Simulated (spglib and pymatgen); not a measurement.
The cell below is in an arbitrary setting: basis, origin, orientation and order of atoms are not standard.

```
CELL_PARAMETERS angstrom
      7.38972    -1.68070     4.68516
      7.16600    -4.95031     8.85080
     -0.13384     3.72599    -9.43410
ATOMIC_POSITIONS crystal
  Ir 0.36708 0.85827 0.01558
  Ir 0.36708 0.35827 0.51558
  Na 0.36708 0.60827 0.51400
  Na 0.36708 0.10827 0.51716
  O  0.36708 0.60827 0.84019
  O  0.36708 0.41785 0.95925
  O  0.36708 0.79869 0.34009
  O  0.36708 0.91785 0.69107
  O  0.36708 0.29869 0.07191
  O  0.36708 0.10827 0.19097
```

Task: What is the symmetry of this crystal? Give space group, standard cell and sites.

Result: Orthorhombic, point group mmm, Pearson symbol oS20; the primitive cell holds 10 atoms. Sites, in one of the equivalent choices of origin:

Space group Cmcm (No. 63); a = 3.077 Å, b = 10.144 Å, c = 7.162 Å, α = β = γ = 90.00°

```
atom  site  symmetry       x       y       z
----  ----  --------  ------  ------  ------
Na      4c       m2m  0.0000  0.2484  0.7500
Ir      4b     2/m..  0.0000  0.5000  0.0000
O       4c       m2m  0.0000  0.4254  0.2500
O       8f       m..  0.0000  0.1159  0.0596
```

The structure is the DFT-relaxed one (GGA, GGA+U or r2SCAN) of Materials Project entry mp-1079568. (spglib and pymatgen; tolerance 0.01 Å.)
